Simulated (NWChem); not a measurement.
```json
[
 {"": "A", "SMILES": "CBOC", "formula": "C2H7BO", "geometry optimised at": "PBE0/def2-SVP"},
 {"": "B", "SMILES": "CCOB", "formula": "C2H7BO", "geometry optimised at": "PBE0/def2-SVP"},
 {"": "C", "SMILES": "CB(C)O", "formula": "C2H7BO", "geometry optimised at": "PBE0/def2-SVP"},
 {"": "D", "SMILES": "C1=C[SiH2]CO1", "formula": "C3H6OSi", "geometry optimised at": "B3LYP/6-31G* (spherical d)"}
]
```

Task: Rank by dipole moment, lowest first, as NWChem gives it at B3LYP/def2-SVP. Flexible species stand in one conformer each, which need not be the lowest.

Result: D (0.28 D), A (1.11 D), C (1.45 D), B (1.88 D)
